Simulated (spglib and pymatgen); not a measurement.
This cell was written in a non-standard basis with a shifted origin.

```xyz
10
Lattice="-0.6558 -7.2387 7.6315 4.8483 -3.6276 -0.5985 5.1771 2.1991 -2.3205" Properties=species:S:1:pos:R:3 pbc="T T T"
Ba     5.0988    -7.5040     5.1382
Ba     2.8382    -4.9842     2.4827
Gd     6.5571    -5.1446     2.6501
Nb     4.2964    -2.6247    -0.0053
O      5.3603    -3.8105     1.2443
O      5.5150    -1.0686     0.4339
O      2.7509    -5.5930     5.4649
O      3.0788    -2.1035     1.5259
O      0.0100    -6.7572     6.6934
O      2.5768    -8.6777     6.3766
```

### Question
Determine the space group and list the independent atoms.

### Answer
Cubic, point group m-3m, Pearson symbol cF40; the primitive cell holds 10 atoms. Sites, in one of the equivalent choices of origin:

Space group Fm-3m (No. 225); a = 8.6050 Å, b = 8.6050 Å, c = 8.6050 Å, α = 90.00°, β = 90.00°, γ = 90.00°

```csv
atom,site,symmetry,x,y,z
Ba,8c,-43m,0.2500,0.2500,0.2500
Gd,4b,m-3m,0.5000,0.5000,0.5000
Nb,4a,m-3m,0.0000,0.0000,0.0000
O,24e,4m.m,0.0000,0.0000,0.2353
```

Coordinates from mp-19996 of the Materials Project (computed, not measured). (spglib and pymatgen; tolerance 0.01 Å.)
